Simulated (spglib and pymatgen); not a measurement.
A powder of GdNi4B is hexagonal.

Simulated powder pattern, Cu Kα1, λ = 1.54056 Å (kinematic, ideal powder, no thermal factors, no anomalous dispersion; the 18 strongest lines at most, above 1 %, up to 2θ = 90°):

```json
[
 {"2θ (°)": "20.47", "I/Imax (%)": "11"},
 {"2θ (°)": "32.95", "I/Imax (%)": "88"},
 {"2θ (°)": "35.85", "I/Imax (%)": "31"},
 {"2θ (°)": "38.18", "I/Imax (%)": "11"},
 {"2θ (°)": "38.73", "I/Imax (%)": "12"},
 {"2θ (°)": "41.63", "I/Imax (%)": "75"},
 {"2θ (°)": "43.70", "I/Imax (%)": "8.5"},
 {"2θ (°)": "44.19", "I/Imax (%)": "7.2"},
 {"2θ (°)": "44.53", "I/Imax (%)": "100"},
 {"2θ (°)": "52.47", "I/Imax (%)": "13"},
 {"2θ (°)": "62.60", "I/Imax (%)": "28"},
 {"2θ (°)": "65.18", "I/Imax (%)": "15"},
 {"2θ (°)": "69.11", "I/Imax (%)": "15"},
 {"2θ (°)": "70.49", "I/Imax (%)": "24"},
 {"2θ (°)": "75.98", "I/Imax (%)": "21"},
 {"2θ (°)": "82.14", "I/Imax (%)": "8.5"},
 {"2θ (°)": "85.33", "I/Imax (%)": "12"},
 {"2θ (°)": "87.66", "I/Imax (%)": "6.9"}
]
```

**Question.** Index the lines and give the lattice centring and cell parameters.

**Answer.** Centring P, a = b = 5.006 Å, c = 6.970 Å, α = β = 90.00°, γ = 120.00°. Lines: 20.47° (1 0 -1 0), 32.95° (1 0 -1 2), 35.85° (1 1 -2 0), 38.18° (1 1 -2 1), 38.73° (0003), 41.63° (2 0 -2 0), 43.70° (2 0 -2 1), 44.19° (1 0 -1 3), 44.53° (1 1 -2 2), 52.47° (0004), 62.60° (2 1 -3 2), 65.18° (1 1 -2 4), 69.11° (2 0 -2 4), 70.49° (3 0 -3 2), 75.98° (2 2 -4 0), 82.14° (2 0 -2 5), 85.33° (3 1 -4 2), 87.66° (3 0 -3 4). The structure behind the pattern has space group P6/mmm (No. 191); the lines alone need not fix it.

The structure is the DFT-relaxed one (GGA, GGA+U or r2SCAN) of Materials Project entry mp-1102948. By spglib and pymatgen, symprec 0.01 Å.
